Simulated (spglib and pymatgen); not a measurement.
The cell below is in an arbitrary setting: basis, origin, orientation and order of atoms are not standard.

```yaml
crystal:
  lattice:
    - [-0.43983, -2.41642, 9.34180]
    - [12.79142, -1.88225, 9.06560]
    - [-6.02613, 5.36423, -13.35884]
  atoms:
    - { symbol: Cl, position: [0.74217, 0.08947, 0.04665] }
    - { symbol: O, position: [0.51637, 0.81677, 0.04665] }
    - { symbol: O, position: [0.72687, 0.89357, 0.04665] }
    - { symbol: O, position: [0.31887, 0.29957, 0.04665] }
    - { symbol: O, position: [0.75187, 0.30127, 0.04665] }
    - { symbol: O, position: [0.16277, 0.88687, 0.04665] }
    - { symbol: O, position: [0.96757, 0.36637, 0.04665] }
    - { symbol: Sb, position: [0.09917, 0.43397, 0.04665] }
    - { symbol: Sb, position: [0.75687, 0.75027, 0.04665] }
    - { symbol: Sb, position: [0.38777, 0.75207, 0.04665] }
    - { symbol: Te, position: [0.73467, 0.43037, 0.04665] }
```

Task: Reduce this cell to its standard setting and name the space group.

Result: Monoclinic, point group m, Pearson symbol mS22; the primitive cell holds 11 atoms. Sites, in one of the equivalent choices of origin:

Space group Cm (No. 8); a = 15.791 Å, b = 4.146 Å, c = 9.659 Å, α = 90.00°, β = 123.24°, γ = 90.00°

```
atom  site  symmetry       x       y       z
----  ----  --------  ------  ------  ------
Sb      2a         m  0.1575  0.0000  0.4854
Sb      2a         m  0.1593  0.0000  0.8545
Sb      2a         m  0.3412  0.5000  0.1431
Te      2a         m  0.3376  0.5000  0.5076
Cl      2a         m  0.4967  0.0000  0.5001
O       2a         m  0.2085  0.5000  0.4904
O       2a         m  0.3008  0.0000  0.5154
O       2a         m  0.2941  0.0000  0.0795
O       2a         m  0.2068  0.5000  0.9234
O       2a         m  0.2736  0.5000  0.2747
O       2a         m  0.2240  0.0000  0.7259
```

Structure: Materials Project mp-1219504, relaxed with DFT. By spglib and pymatgen, symprec 0.01 Å.
